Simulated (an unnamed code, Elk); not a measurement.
# How far do independent atoms describe Zn5Pb?

Structure refinements treat a crystal as free atoms side by side. For a made-up structure of Zn5Pb (cell and positions from a PBEsol relaxation) the runs below show what the calculated density changes in F(hkl).

Main program and level: Elk 11.2.3 (patched build); DFT, PBE, all-electron APW+lo, Dirac cores, scalar-relativistic bands, static density, no spin.

The structure was built from a prototype and need not be the compound's stable phase.

## (1) Starting point

It takes space group Amm2 (No. 38, orthorhombic). Conventional cell: a = 4.129 Å, b = 3.051 Å, c = 16.831 Å, α = 90.00°, β = 90.00°, γ = 90.00°. Nearest to Pb lie 2 Pb at 3.05 Å and 8 Zn at 3.06 to 3.23 Å. Zn has 8 Zn at 2.60 to 2.77 Å nearest. Nearest to Zn lie 10 Zn at 2.63 to 3.05 Å and 2 Pb at 3.23 Å. Zn has 8 Zn at 2.63 to 3.05 Å and 2 Pb at 3.07 Å nearest. Nearest to Zn lie 6 Zn at 2.60 to 3.05 Å and 4 Pb at 3.06 Å. Nearest to Zn lie 10 Zn at 2.64 to 2.75 Å. Farther neighbours are not listed.

## (2) Ground state and structure factors

An all-electron density is needed, since X-rays see the cores too. Task 0 finds the density and task 195 Fourier-transforms it; tshift is off so that phases refer to the origin typed.

elk.in reads:

```
tasks
  0
  195

xctype
  20

spinpol
  .false.

rgkmax
  7.0

gmaxvr
  14.0

lmaxo
  7

lmaxapw
  8

swidth
  0.002

tshift
  .false.

ramdisk
  .false.

hmaxvr
  5.5

maxscl
  120

epspot
  1e-06

sppath
  './'

avec
  7.80266046804 0.00000000000 0.00000000000
  0.00000000000 2.88324061330 15.90288604852
  0.00000000000 -2.88324061330 15.90288604852

atoms
  2
  'Pb.in'
  1
  0.5000000000 0.2291631267 0.2291631267   0.000000 0.000000 0.000000
  'Zn.in'
  5
  0.5000000000 0.5356297840 0.5356297840   0.000000 0.000000 0.000000
  0.5000000000 0.8983710100 0.8983710100   0.000000 0.000000 0.000000
  0.0000000000 0.3641210318 0.3641210318   0.000000 0.000000 0.000000
  0.0000000000 0.6297105386 0.6297105386   0.000000 0.000000 0.000000
  0.0000000000 -0.0001954911 -0.0001954911   0.000000 0.000000 0.000000

ngridk
  6 7 7
```

Command:

```console
OMP_NUM_THREADS=4 elk
```

Numbers of over 12 decimals in the logs are rounded to 6 here.

The log of the run:

```text
┌─────────────────────────┐
│ Elk code version 11.2.3 │
└─────────────────────────┘

All units are atomic (Hartree, Bohr, etc.)

┌─────────────────────────────────────────────────┐
│ Ground-state run starting from atomic densities │
└─────────────────────────────────────────────────┘

Lattice vectors :
   7.802660468       0.000000000       0.000000000
   0.000000000       2.883240613       15.90288605
   0.000000000      -2.883240613       15.90288605

Reciprocal lattice vectors :
  0.8052619146       0.000000000      -0.000000000
  -0.000000000       1.089604745      0.1975485861
   0.000000000      -1.089604745      0.1975485861

Unit cell volume      :    715.5327868
Brillouin zone volume :   0.3466650558

Muffin-tin inner radius fraction :   0.1000000000E-01

Nuclei treated as point charges

Species : 1 (Pb)
 parameters loaded from : Pb.in
 name : lead
 nuclear charge    :   -82.00000000
 electronic charge :    82.00000000
 atomic mass :    377702.4943
 muffin-tin radius :    2.800000000
 number of radial points in muffin-tin :   1393
 inner part over the whole radius :   0.9993555083E-02
 number on inner part of muffin-tin    :   1001
 approximate nuclear radius :   0.1047603524E-03
 number of mesh points to nuclear radius :    525
 atomic positions (lattice), magnetic fields (Cartesian) :
  1 :   0.50000000  0.22916313  0.22916313    0.00000000  0.00000000  0.00000000

Species : 2 (Zn)
 parameters loaded from : Zn.in
 name : zinc
 nuclear charge    :   -30.00000000
 electronic charge :    30.00000000
 atomic mass :    119233.3130
 muffin-tin radius :    2.400000000
 number of radial points in muffin-tin :    993
 inner part over the whole radius :   0.9843840322E-02
 number on inner part of muffin-tin    :    701
 approximate nuclear radius :   0.7484757725E-04
 number of mesh points to nuclear radius :    337
 atomic positions (lattice), magnetic fields (Cartesian) :
  1 :   0.50000000  0.53562978  0.53562978    0.00000000  0.00000000  0.00000000
  2 :   0.50000000  0.89837101  0.89837101    0.00000000  0.00000000  0.00000000
  3 :   0.00000000  0.36412103  0.36412103    0.00000000  0.00000000  0.00000000
  4 :   0.00000000  0.62971054  0.62971054    0.00000000  0.00000000  0.00000000
  5 :   0.00000000  0.99980451  0.99980451    0.00000000  0.00000000  0.00000000

Total number of atoms per unit cell :    6
Total muffin-tin volume :    381.4815015
 ratio of muffin-tin to unit cell volume :   0.5331432865

Spin treatment :
 spin-unpolarised

Number of Bravais lattice symmetries :    8
Number of crystal symmetries         :    4
Crystal has no inversion symmetry
Complex Hermitian eigensolver will be used

k-point grid :      6     7     7
k-point offset :    0.000000000       0.000000000       0.000000000
k-point set is reduced with full crystal symmetry group
Total number of k-points :      112

Muffin-tin radius times maximum |G+k| :    7.000000000
 using average radius
Maximum |G+k| for APW functions       :    2.837837838
Maximum (1/2)|G+k|²                   :    4.026661797
Maximum |G| for potential and density :    14.00000000
Constant for pseudocharge density :   10
 order of it for each species :   17  17
 order of it for pair densities of each species (exact exchange by exxq0 0: 18) :   13   9
Radial integration step length :    1

G-vector grid sizes :     35    75    75
Number of G-vectors :    33061

Maximum angular momentum used for
 APW functions            :    8
 outer part of muffin-tin :    7
 inner part of muffin-tin :    2

Total nuclear charge    :   -232.0000000
Total core charge       :    128.0000000
Total valence charge    :    104.0000000
Total excess charge     :    0.000000000
Total electronic charge :    232.0000000

Effective Wigner radius, rₛ :   0.9029928568

Number of empty states         :     24
Total number of valence states :     77
Total number of core states    :    128

Third-order local-orbitals added for an l without core states : T
Total number of local-orbitals :    125

[...]
exchange                    :     -735.45934047323
 correlation                 :     -12.322340638379
 electron entropic           :    -0.83659119748272E-03
 total energy                :     -29910.108141265

Density of states at Fermi energy :    64.95296966
 (states/Hartree/unit cell)

Estimated indirect band gap :   0.1620454961E-02
 from k-point 48 to k-point 68
Estimated direct band gap   :   0.1109709908E-01
 at k-point 67

Charges :
 core                        :    128.0000000
 valence                     :    104.0000000
 interstitial                :    7.180305640
 muffin-tins (core leakage)
  species : 1 (Pb)
[...]
species : 2 (Zn)
[...]
total in muffin-tins        :    224.8196944
 total calculated charge     :    231.9981441
 total charge                :    232.0000000
 error                       :   0.1855875421E-02

RMS change in Kohn-Sham potential (target) :   0.1512485614     (  0.1000000000E-05)
Absolute change in total energy (target)   :   0.1410098928     (  0.1000000000E-03)

[... loops 3 to 18 left out ...]

┌──────────────────┐
│ Loop number : 19 │
└──────────────────┘

Energies :
 Fermi                       :     0.230636
 sum of occupied eigenvalues :     -18087.832270124
 electron kinetic            :      33515.647792676
 core electron kinetic       :      32318.678396203
 Coulomb                     :     -62676.111804832
 Coulomb potential           :     -50626.690560413
 nuclear-nuclear             :     -2928.8237551327
 electron-nuclear            :     -68937.023428404
 Hartree                     :      9189.7353787054
 Madelung                    :     -37362.766524625
 xc potential                :     -976.78950238788
 exchange                    :     -736.37939030034
 correlation                 :     -12.327858114526
 electron entropic           :    -0.84390684446841E-03
 total energy                :     -29909.172104477

Density of states at Fermi energy :    63.41301829
 (states/Hartree/unit cell)

Estimated indirect band gap :   0.1718415881E-02
 from k-point 68 to k-point 34
Estimated direct band gap   :   0.5794497791E-02
 at k-point 67

Charges :
 core                        :    128.0000000
 valence                     :    104.0000000
 interstitial                :    6.862640352
 muffin-tins (core leakage)
  species : 1 (Pb)
[...]
species : 2 (Zn)
[...]
total in muffin-tins        :    225.1373596
 total calculated charge     :    231.9982213
 total charge                :    232.0000000
 error                       :   0.1778690967E-02

RMS change in Kohn-Sham potential (target) :   0.3217658095E-06 (  0.1000000000E-05)
Absolute change in total energy (target)   :   0.2779655551E-04 (  0.1000000000E-03)

Convergence targets achieved

┌──────────────────┐
│ Loop number : 20 │
└──────────────────┘

Energies :
 Fermi                       :     0.230636
 sum of occupied eigenvalues :     -18087.832207036
 electron kinetic            :      33515.647858757
 core electron kinetic       :      32318.678434958
 Coulomb                     :     -62676.111807614
 Coulomb potential           :     -50626.690564170
 nuclear-nuclear             :     -2928.8237551327
 electron-nuclear            :     -68937.023429534
 Hartree                     :      9189.7353770524
 Madelung                    :     -37362.766525529
 xc potential                :     -976.78950162333
 exchange                    :     -736.37938982736
 correlation                 :     -12.327858088613
 electron entropic           :    -0.84390646698757E-03
 total energy                :     -29909.172040680

Density of states at Fermi energy :    63.41298555
 (states/Hartree/unit cell)

Estimated indirect band gap :   0.1718405468E-02
 from k-point 68 to k-point 34
Estimated direct band gap   :   0.5794514325E-02
 at k-point 67

Charges :
 core                        :    128.0000000
 valence                     :    104.0000000
 interstitial                :    6.862640196
 muffin-tins (core leakage)
  species : 1 (Pb)
[...]
species : 2 (Zn)
[...]
atom 3                    :    28.90796171     (  0.8052023330E-04)
   atom 4                    :    28.89558546     (  0.8042325543E-04)
   atom 5                    :    28.98547476     (  0.8093791644E-04)
 total in muffin-tins        :    225.1373598
 total calculated charge     :    231.9982213
 total charge                :    232.0000000
 error                       :   0.1778690897E-02

┌──────────────────────────────┐
│ Self-consistent loop stopped │
└──────────────────────────────┘

Warning : the lowest level lies among the core levels :   -2.739957941      -2.547057096

Warning : core states of species 1 leak from the muffin-tin :   0.1196184783E-02

Wrote STATE.OUT
```

It took 3.7 min on 4 threads of Arm Neoverse V1, shared host; peak memory 0.29 GiB; 14 min of CPU time.

SFACRHO.OUT:

```text

h k l indices transformed by vhmat matrix:
   1.000000000       0.000000000       0.000000000    
   0.000000000       1.000000000       0.000000000    
   0.000000000       0.000000000       1.000000000    

      h      k      l  multipl.   |H|            Re(F)            Im(F)           |F|

      0      0      0      1   0.0000000       232.00000     -0.38238945E-16   232.00000    
      0     -1     -1      1  0.39509717      -19.258772      -5.6218218       20.062532    
      0      1      1      1  0.39509717      -19.258772       5.6218218       20.062532    
      0      2      2      1  0.79019434       34.186304      -27.864586       44.103725    
      0     -2     -2      1  0.79019434       34.186304       27.864586       44.103725    
      1      0      0      2  0.80526191      -48.771715      0.15743290E-13   48.771715    
      1      1      1      2  0.89696629       61.984184      -5.2608830       62.207041    
      1     -1     -1      2  0.89696629       61.984184       5.2608830       62.207041    
      0      0     -1      2   1.1073680      -3.6567869      -51.432962       51.562793    
      0      0      1      2   1.1073680      -3.6567869       51.432962       51.562793    
      1     -2     -2      2   1.1282082      -81.247891      -33.992724       88.072272    
      1      2      2      2   1.1282082      -81.247891       33.992724       88.072272    
      0      3      3      1   1.1852915      -24.717105       88.776539       92.153183    
      0     -3     -3      1   1.1852915      -24.717105      -88.776539       92.153183    
      0      2      1      2   1.2403497       9.5075959      -106.12036       106.54542    
      0     -2     -1      2   1.2403497       9.5075959       106.12036       106.54542    
     -1      0     -1      4   1.3692008      -13.081177       48.259191       50.000667    
      1      1      0      4   1.3692008      -13.081177      -48.259191       50.000667
```

Elk indexes on the primitive cell of elk.in and gives |H| = 4π sin θ/λ in inverse bohr. Below, one row stands for each form hkl of the conventional cell (m members, Friedel mates merged), F is for one primitive cell and the density is static (no thermal factor). Free-atom factors are Waasmaier and Kirfel's, and R is Σm||F|−|F'||/Σm|F|.

```tsv
hkl	m	sin θ/λ (Å⁻¹)	abs F, DFT	neutral atoms	diff.	abs of complex diff.
002	2	0.059	20.063	20.113	-0.051	0.051
004	2	0.119	44.104	44.174	-0.070	0.070
100	2	0.121	48.772	48.799	-0.027	0.027
102	4	0.135	62.207	62.240	-0.033	0.033
011	4	0.167	51.563	51.566	-0.004	0.044
104	4	0.170	88.072	88.197	-0.124	0.131
006	2	0.178	92.153	92.288	-0.135	0.202
013	4	0.186	106.545	106.825	-0.280	0.317
111	8	0.206	50.001	49.936	+0.065	0.093
106	4	0.215	131.670	132.317	-0.647	0.648
015	4	0.221	63.364	63.441	-0.077	0.162
113	8	0.222	148.282	149.163	-0.882	0.916
008	2	0.238	103.394	103.980	-0.585	0.728
200	2	0.242	178.689	179.960	-1.271	1.271
202	4	0.249	19.609	19.167	+0.442	0.442
115	8	0.252	51.173	51.599	-0.426	0.720
017	4	0.265	81.331	81.530	-0.199	0.230
108	4	0.267	26.820	27.194	-0.374	0.687
```

## (3) The highest occupied states alone

An energy window below the Fermi level keeps the highest occupied states, to see at which angles they scatter; shallow core shells can lie inside it and anion s states outside. No new self-consistency is needed.

elk.in: that of step 2 with these lines changed.

```diff
@@ -1,3 +1,2 @@
 tasks
-  0
   195
@@ -40,2 +39,5 @@
 
+wsfac
+  -0.320600 0.530640
+
 sppath
```

Command:

```console
OMP_NUM_THREADS=4 elk
```

The log of the run:

```text
┌─────────────────────────────────┐
│ Elk code version 11.2.3 started │
└─────────────────────────────────┘

Info(readinput): the functional depends on the density's gradient
 muffin-tin radial points multiplied by    2.00000
 (not where nrmtscf is given)

┌────────────────────┐
│ Current task : 195 │
└────────────────────┘

Info(sfacrho): density structure factors written to SFACRHO.OUT

 Energy window :  -0.3206000000      0.5306400000

┌──────────────────┐
│ Elk code stopped │
└──────────────────┘
```

The job ended after 18 s (4 threads; peak memory 0.21 GiB).

States within 15 eV below the Fermi level hold 64.00 electrons; any levels below the window count with the cores. Their amplitudes can exceed the total, where window and core parts have opposite phase:

```tsv
hkl	sin θ/λ (Å⁻¹)	abs F, window	abs F, all
002	0.059	20.172	20.063
004	0.119	10.393	44.104
100	0.121	8.143	48.772
102	0.135	5.191	62.207
011	0.167	7.345	51.563
104	0.170	6.735	88.072
006	0.178	15.048	92.153
013	0.186	17.660	106.545
111	0.206	6.140	50.001
106	0.215	19.300	131.670
```

## (4) Another functional

The difference from free atoms is small, so it is set against the change that LDA (Perdew-Wang) makes.

elk.in: that of step 3 with these lines changed.

```diff
@@ -1,2 +1,3 @@
 tasks
+  0
   195
@@ -4,3 +5,3 @@
 xctype
-  20
+  3
 
@@ -39,5 +40,2 @@
 
-wsfac
-  -0.320600 0.530640
-
 sppath
```

Command:

```console
OMP_NUM_THREADS=4 elk
```

The log of the run:

```text
┌─────────────────────────┐
│ Elk code version 11.2.3 │
└─────────────────────────┘

All units are atomic (Hartree, Bohr, etc.)

┌─────────────────────────────────────────────────┐
│ Ground-state run starting from atomic densities │
└─────────────────────────────────────────────────┘

Lattice vectors :
   7.802660468       0.000000000       0.000000000
   0.000000000       2.883240613       15.90288605
   0.000000000      -2.883240613       15.90288605

Reciprocal lattice vectors :
  0.8052619146       0.000000000      -0.000000000
[...]
species : 2 (Zn)
[...]
atom 4                    :    28.91186095     (  0.8064238243E-04)
   atom 5                    :    28.99962143     (  0.8112483841E-04)
 total in muffin-tins        :    225.2258915
 total calculated charge     :    231.9982172
 total charge                :    232.0000000
 error                       :   0.1782848702E-02

┌──────────────────────────────┐
│ Self-consistent loop stopped │
└──────────────────────────────┘

Warning : the lowest level lies among the core levels :   -2.739584111      -2.555304381

Warning : core states of species 1 leak from the muffin-tin :   0.1204272473E-02

Wrote STATE.OUT
[key lines of the parts left out:]
total energy                :     -29884.557290365
```

It took 2.3 min on 4 threads; peak memory 0.21 GiB; 8.6 min of CPU time.

Against the first run R = 0.02 %; the largest change is -0.101 at 020.

## (5) A coarser k-mesh

About half the k-points along each axis test the sampling.

elk.in: that of step 4 with these lines changed.

```diff
@@ -5,3 +5,3 @@
 xctype
-  3
+  20
 
@@ -62,2 +62,2 @@
 ngridk
-  6 7 7
+  3 4 4
```

Command:

```console
OMP_NUM_THREADS=4 elk
```

The log of the run:

```text
┌─────────────────────────┐
│ Elk code version 11.2.3 │
└─────────────────────────┘

All units are atomic (Hartree, Bohr, etc.)

┌─────────────────────────────────────────────────┐
│ Ground-state run starting from atomic densities │
└─────────────────────────────────────────────────┘

Lattice vectors :
   7.802660468       0.000000000       0.000000000
   0.000000000       2.883240613       15.90288605
   0.000000000      -2.883240613       15.90288605

Reciprocal lattice vectors :
  0.8052619146       0.000000000      -0.000000000
[...]
species : 2 (Zn)
[...]
atom 4                    :    28.89307252     (  0.8038951873E-04)
   atom 5                    :    28.98557626     (  0.8094104690E-04)
 total in muffin-tins        :    225.1400751
 total calculated charge     :    231.9982073
 total charge                :    232.0000000
 error                       :   0.1792671889E-02

┌──────────────────────────────┐
│ Self-consistent loop stopped │
└──────────────────────────────┘

Warning : the lowest level lies among the core levels :   -2.737464550      -2.552705180

Warning : core states of species 1 leak from the muffin-tin :   0.1194568942E-02

Wrote STATE.OUT
[key lines of the parts left out:]
total energy                :     -29909.164143144
```

Wall time 59 s (4 threads); peak memory 0.28 GiB.

Against the first run R = 0.00 %; the largest change is -0.083 at 200.

## (6) Settings against the effect

```tsv
run	R against the first run (%)	R against neutral atoms, low angle (%)	wall time
PBE, rgkmax 7	0.00	0.40	3.7 min
LDA (Perdew-Wang)	0.02	0.40	2.3 min
k-mesh 3×4×4	0.00	0.40	59 s
```

## (7) Summary of results

```yaml
r_against_neutral_atoms_sin_theta_lambda_0p3_a_minus1: 0.40 %
r_against_neutral_atoms_0p3_to_0p62_a_minus1: 0.07 %
```

What this shows: Independent neutral atoms miss the calculated amplitudes by R = 0.40 % below 0.3 Å⁻¹ and 0.07 % from there to 0.62 Å⁻¹; by shells, 0.09 % below 0.15 Å⁻¹ (4 forms), 0.42 % 0.15 to 0.3 (18 forms), 0.15 % 0.3 to 0.45 (44 forms), 0.02 % above 0.45 (83 forms). Bonding, aspherical density and the tables' own atoms all enter these figures, and the runs don't part them. The largest change of an amplitude is -1.27 electrons, at 200. R counts amplitudes alone; phases shift too. The window's part falls from 64.0 electrons at the origin to at most 13.74 between 0.45 and 0.62 Å⁻¹, where compact states inside the window still scatter. Below 0.3 Å⁻¹ the changes that finished (LDA (Perdew-Wang) and k-mesh 3×4×4) move F by R = 0.02 % at most, against the 0.40 % that separates it from free atoms. The basis has no finished test. Spin-orbit coupling is left out, which can matter for elements this heavy. Part of the difference isn't bonding: the tables are fits to free atoms and ions calculated by other methods than this functional. Thermal motion, anomalous dispersion and extinction are left out.

[Logs are printed without paths, hosts, clocks, repeated set-up lines and the standing remarks that a program may print on its own settings, such as how far it seeks lower states.]

[Hosts, paths, dates, database ids (printed as entryN), source tags and the programs' standing remarks are cut or masked in the printed files.]
